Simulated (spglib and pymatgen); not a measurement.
Space group P-1 (No. 2); a = 5.343 Å, b = 7.475 Å, c = 7.580 Å, α = 81.04°, β = 88.17°, γ = 89.69°

| atom | site | symmetry | x | y | z |
|---|---|---|---|---|---|
| Dy | 2i | 1 | 0.7349 | 0.6117 | 0.1338 |
| Dy | 2i | 1 | 0.7857 | 0.1074 | 0.1563 |
| Sb | 2i | 1 | 0.2381 | 0.8047 | 0.3362 |
| Sb | 2i | 1 | 0.2755 | 0.3073 | 0.3364 |
| O | 2i | 1 | 0.0879 | 0.3085 | 0.5647 |
| O | 2i | 1 | 0.3878 | 0.5598 | 0.3281 |
| O | 2i | 1 | 0.1300 | 0.0607 | 0.3315 |
| O | 2i | 1 | 0.5979 | 0.1956 | 0.4328 |
| O | 2i | 1 | 0.0385 | 0.8262 | 0.1148 |
| O | 2i | 1 | 0.4911 | 0.3240 | 0.1126 |
| O | 2i | 1 | 0.4713 | 0.1221 | 0.8157 |
| O | 2i | 1 | 0.0089 | 0.3814 | 0.1696 |

**Question.** Treat the ions as point charges Dy +3, Sb +5, O -2: what are the Madelung potentials and the lattice sum per formula unit?

**Answer.** Ewald energy -275.01 eV per DySbO4 (-26535 kJ/mol). Potentials: Dy (2i at 0.735, 0.612, 0.134) -32.57 V, Dy (2i at 0.786, 0.107, 0.156) -32.47 V, Sb (2i at 0.238, 0.805, 0.336) -51.76 V, Sb (2i at 0.276, 0.307, 0.336) -51.49 V, O (2i at 0.088, 0.308, 0.565) 25.59 V, O (2i at 0.388, 0.560, 0.328) 26.05 V, O (2i at 0.130, 0.061, 0.332) 26.35 V, O (2i at 0.598, 0.196, 0.433) 25.99 V, O (2i at 0.038, 0.826, 0.115) 22.55 V, O (2i at 0.491, 0.324, 0.113) 22.46 V, O (2i at 0.471, 0.122, 0.816) 22.62 V, O (2i at 0.009, 0.381, 0.170) 22.71 V (zero of potential: the cell average). This is the point-charge term alone, without repulsion, polarisation or covalency.

Coordinates from mp-1213234 of the Materials Project (computed, not measured). (spglib and pymatgen; tolerance 0.01 Å.)
